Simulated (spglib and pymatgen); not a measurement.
Space group C2/m (No. 12); a = 6.7503 Å, b = 11.7193 Å, c = 7.2018 Å, α = 90.00°, β = 108.11°, γ = 90.00°

| atom | site | symmetry | x | y | z |
|---|---|---|---|---|---|
| Sn | 4g | 2 | 0.0000 | 0.3331 | 0.0000 |
| P | 4i | m | 0.0547 | 0.0000 | 0.1648 |
| S | 4i | m | 0.2084 | 0.0000 | 0.7504 |
| S | 8j | 1 | 0.2285 | 0.1448 | 0.2534 |

Expand the sites to the full conventional cell.

20 atoms, in fractional coordinates:

| atom | x | y | z |
|---|---|---|---|
| Sn | 0.0000 | 0.3331 | 0.0000 |
| Sn | 0.0000 | 0.6669 | 0.0000 |
| Sn | 0.5000 | 0.1669 | 0.0000 |
| Sn | 0.5000 | 0.8331 | 0.0000 |
| P | 0.0547 | 0.0000 | 0.1648 |
| P | 0.4453 | 0.5000 | 0.8352 |
| P | 0.5547 | 0.5000 | 0.1648 |
| P | 0.9453 | 0.0000 | 0.8352 |
| S | 0.2083 | 0.0000 | 0.7504 |
| S | 0.2917 | 0.5000 | 0.2496 |
| S | 0.7083 | 0.5000 | 0.7504 |
| S | 0.7917 | 0.0000 | 0.2496 |
| S | 0.2285 | 0.1448 | 0.2534 |
| S | 0.2285 | 0.8552 | 0.2534 |
| S | 0.2715 | 0.3552 | 0.7466 |
| S | 0.2715 | 0.6448 | 0.7466 |
| S | 0.7285 | 0.3552 | 0.2534 |
| S | 0.7285 | 0.6448 | 0.2534 |
| S | 0.7715 | 0.1448 | 0.7466 |
| S | 0.7715 | 0.8552 | 0.7466 |

The structure is the DFT-relaxed one (GGA, GGA+U or r2SCAN) of Materials Project entry mp-1080140. (spglib and pymatgen; tolerance 0.01 Å.)
